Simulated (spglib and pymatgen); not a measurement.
**Ho$_{2}$Ga$_{8}$Fe: a form to analyse**

```cif
data_FeGa8Ho2
_chemical_formula_sum 'Ho2 Ga8 Fe1'
_space_group_name_H-M_alt 'P4/mmm'
_space_group_IT_number 123
_space_group_name_Hall '-P 4 2'
_cell_length_a 4.24593
_cell_length_b 4.24593
_cell_length_c 11.06580
_cell_angle_alpha 90.000
_cell_angle_beta 90.000
_cell_angle_gamma 90.000
loop_
_atom_site_label
_atom_site_type_symbol
_atom_site_symmetry_multiplicity
_atom_site_Wyckoff_symbol
_atom_site_fract_x
_atom_site_fract_y
_atom_site_fract_z
_atom_site_occupancy
Ho1 Ho 2 g 0.00000 0.00000 0.30498 1
Ga1 Ga 2 e 0.00000 0.50000 0.50000 1
Ga2 Ga 2 h 0.50000 0.50000 0.30015 1
Ga3 Ga 4 i 0.00000 0.50000 0.11497 1
Fe1 Fe 1 a 0.00000 0.00000 0.00000 1
```

Q: Compute the powder pattern for Cu Kα radiation (λ = 1.54184 Å).

A: Simulated powder pattern, Cu Kα, λ = 1.54184 Å (kinematic, ideal powder, no thermal factors, no anomalous dispersion; the 30 strongest lines at most, above 1 %, up to 2θ = 90°):

```tsv
2θ (°)	d (Å)	I/Imax (%)	hkl
16.02	5.533	5.5	(002)
20.92	4.246	23	(100)
24.13	3.689	3.1	(003)
26.46	3.368	2.3	(102)
30.86	2.898	8.9	(111)
32.14	2.785	14	(103)
33.97	2.639	59	(112)
38.67	2.328	100	(113)
40.77	2.213	24	(005)
42.59	2.123	61	(200)
44.53	2.034	10	(114)
45.78	1.982	1.8	(202)
47.91	1.899	5.3	(210)
49.42	1.844	1.9	(006)
49.54	1.840	1.9	(203)
54.22	1.692	1.8	(106)
54.34	1.688	6.3	(213)
58.76	1.571	2.4	(116)
60.42	1.532	30	(205)
61.80	1.501	20	(220)
66.89	1.399	6.3	(117)
67.24	1.392	2.9	(206)
72.43	1.305	13	(312)
74.89	1.268	2.8	(207)
75.33	1.262	27	(313)
75.71	1.256	13	(118)
76.71	1.242	15	(225)
79.32	1.208	3.5	(314)
86.82	1.122	1.7	(323)
88.32	1.107	2.7	(0 0 10)
```

The structure is the DFT-relaxed one (GGA, GGA+U or r2SCAN) of Materials Project entry mp-1102211. Worked out with spglib and pymatgen to 0.01 Å.
